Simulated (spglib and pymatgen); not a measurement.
Space group P6₃/mmc (No. 194); a = b = 6.4821 Å, c = 11.4786 Å, α = β = 90.00°, γ = 120.00°

| atom | site | symmetry | x | y | z |
|---|---|---|---|---|---|
| Rb | 4f | 3m. | 0.6667 | 0.3333 | 0.0816 |
| Rb | 2b | -6m2 | 0.0000 | 0.0000 | 0.2500 |
| Bi | 2c | -6m2 | 0.3333 | 0.6667 | 0.2500 |

In the conventional cell, repeated periodically, the Rb atom at (0.6667, 0.3333, 0.0816) of the first cell is replaced by Sc; no atom relaxes.

### Question
What space group results, and how do the sites split?

### Answer
Trigonal, point group 3m (order 6, from 24), Pearson symbol hP8. (No energy is implied.) Sites in one of the equivalent settings:

Space group P3m1 (No. 156); a = b = 6.482 Å, c = 11.479 Å, α = β = 90.00°, γ = 120.00°

```tsv
atom	site	symmetry	x	y	z
Rb	1b	3m.	0.3333	0.6667	0.9184
Sc	1c	3m.	0.6667	0.3333	0.0816
Rb	1c	3m.	0.6667	0.3333	0.4184
Rb	1b	3m.	0.3333	0.6667	0.5816
Rb	1a	3m.	0.0000	0.0000	0.2500
Rb	1a	3m.	0.0000	0.0000	0.7500
Bi	1c	3m.	0.6667	0.3333	0.7500
Bi	1b	3m.	0.3333	0.6667	0.2500
```

Structure: Materials Project mp-569095, relaxed with DFT. Analysis: spglib and pymatgen, 0.01 Å.
